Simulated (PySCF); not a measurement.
Gas-phase reaction: 2 C4H8 (cis-2-butene) = 2 C3H7 (i-propyl) + C2H2 (acetylene)

Computed with PySCF and rigid-rotor harmonic-oscillator thermochemistry at 1 bar. Table values come from the NASA 1993 polynomials. † marks an energy on the PBE0/def2-TZVP geometry and frequencies; other levels use their own. Open shells (unrestricted): C3H7 (i-propyl) (multiplicity 2); the rest are closed-shell singlets. The table's entry may be an old estimate for C4H8 (cis-2-butene), C3H7 (i-propyl) (not checked at source).

PBE0/def2-QZVP† gives ΔH°(298 K) = 408.1 kJ.

What does PBE/def2-SVP give, and where does the table lie?

PBE/def2-SVP: 430.3 kJ. Table: 429.6 kJ.
